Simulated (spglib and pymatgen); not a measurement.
## Y3GaC: a form to analyse

Input:

```cif
data_CGaY3
_chemical_formula_sum 'Y3 Ga1 C1'
_space_group_name_H-M_alt 'P 1'
_space_group_IT_number 1
_cell_length_a 4.85429
_cell_length_b 4.85429
_cell_length_c 4.85429
_cell_angle_alpha 90.000
_cell_angle_beta 90.000
_cell_angle_gamma 90.000
loop_
_space_group_symop_operation_xyz
  'x, y, z'
loop_
_atom_site_label
_atom_site_type_symbol
_atom_site_fract_x
_atom_site_fract_y
_atom_site_fract_z
_atom_site_occupancy
Y1 Y 0.50000 0.00000 0.50000 1
Y2 Y 0.00000 0.50000 0.50000 1
Y3 Y 0.50000 0.50000 0.00000 1
Ga1 Ga 0.00000 0.00000 0.00000 1
C1 C 0.50000 0.50000 0.50000 1
```

Determine the space group and list the independent atoms.

Cubic, point group m-3m, Pearson symbol cP5, anti-perovskite structure; the primitive cell holds 5 atoms. Sites, in one of the equivalent choices of origin:

Space group Pm-3m (No. 221); a = b = c = 4.8543 Å, α = β = γ = 90.00°

```json
[
 {"atom": "Y", "site": "3c", "symmetry": "4/mm.m", "x": "0.0000", "y": "0.5000", "z": "0.5000"},
 {"atom": "Ga", "site": "1a", "symmetry": "m-3m", "x": "0.0000", "y": "0.0000", "z": "0.0000"},
 {"atom": "C", "site": "1b", "symmetry": "m-3m", "x": "0.5000", "y": "0.5000", "z": "0.5000"}
]
```

Coordinates from mp-10601 of the Materials Project (computed, not measured). By spglib and pymatgen, symprec 0.01 Å.
